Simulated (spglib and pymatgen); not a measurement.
Simulated powder pattern, Co Kα, λ = 1.79026 Å (kinematic, ideal powder, no thermal factors, no anomalous dispersion; the 14 strongest lines at most, above 1 %, up to 2θ = 90°):

```csv
2θ (°),I/Imax (%)
14.27,62
14.52,100
16.97,38
29.28,63
29.90,59
30.88,62
31.91,31
32.27,49
34.56,56
37.58,40
42.23,31
42.49,35
53.92,34
56.19,34
```

Problem. Pick the candidate that matches the pattern.
(A) Rb3SbSe4, Pnma (No. 62), a = 9.9677 Å, b = 11.5717 Å, c = 10.3531 Å, α = β = γ = 90.00°
(B) Rb2Sb4O11, C2/m (No. 12), a = 19.5819 Å, b = 7.6027 Å, c = 7.2381 Å, α = γ = 90.00°, β = 95.26°
(C) RbSb3Se5, Pnma (No. 62), a = 22.0719 Å, b = 4.0838 Å, c = 12.4422 Å, α = β = γ = 90.00°
(D) Rb3SbS4, Pnma (No. 62), a = 9.6199 Å, b = 11.1960 Å, c = 9.9153 Å, α = β = γ = 90.00°

Solution. B, Rb2Sb4O11, C2/m (No. 12), a = 19.5819 Å, b = 7.6027 Å, c = 7.2381 Å, α = γ = 90.00°, β = 95.26°

Other candidates: Rb3SbS4, DFT-relaxed, Materials Project mp-17154; Rb3SbSe4, DFT-relaxed, Materials Project mp-17638; RbSb3Se5, DFT-relaxed, Materials Project mp-1198114.

Coordinates from mp-558023 of the Materials Project (computed, not measured). Worked out with spglib and pymatgen to 0.01 Å.
